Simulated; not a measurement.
H4Si2 (SMILES [SiH2]=[SiH2]): geometry of the low-spin state from B3LYP-D3(BJ)/def2-TZVP.
(charge 0, multiplicity 1):
| atom | x (Å) | y (Å) | z (Å) |
|---|---|---|---|
| Si | -1.0632 | -0.0337 | 0.1832 |
| Si | 1.0632 | 0.0337 | -0.1832 |
| H | -1.8786 | 1.1724 | -0.0738 |
| H | -1.8023 | -1.2861 | -0.0831 |
| H | 1.8786 | -1.1724 | 0.0738 |
| H | 1.8023 | 1.2861 | 0.0831 |
The high-spin state stands at its own minimum; R- takes a restricted low-spin state.

Codes used: the program with Gaussian orbitals. Values without a source in brackets are computed.

The gap E(multiplicity 1) − E(multiplicity 3) (kcal/mol) and the share of exact exchange:

```tsv
functional	exact exchange (%)	value
R-PBE/def2-TZVPP	0	-21.71
R-PBE0/def2-TZVPP	25	-18.47
R-B3LYP/def2-TZVPP	20	-21.64
R-BHLYP/def2-TZVPP	50	-17.88
R-r2SCAN/def2-TZVPP	0	-17.28
```

Take the value as linear in the share of exact exchange along PBE and PBE0. Give the slope, say whether the sign turns, and set the other functionals against that line.


Slope: (-18.47 − (-21.71))/2.5 = 1.30 kcal/mol for each 10 %. The line keeps its sign from 0 to 100 %. At 50 % it gives -15.2 kcal/mol. From B3LYP to BHLYP the slope is (-17.88 − (-21.64))/3 = 1.25 for each 10 %. BHLYP, at 50 %, lies -2.6 from the PBE line. B3LYP, at 20 %, lies -2.5 from the PBE line. r2SCAN, with none, stands 4.4 from PBE.
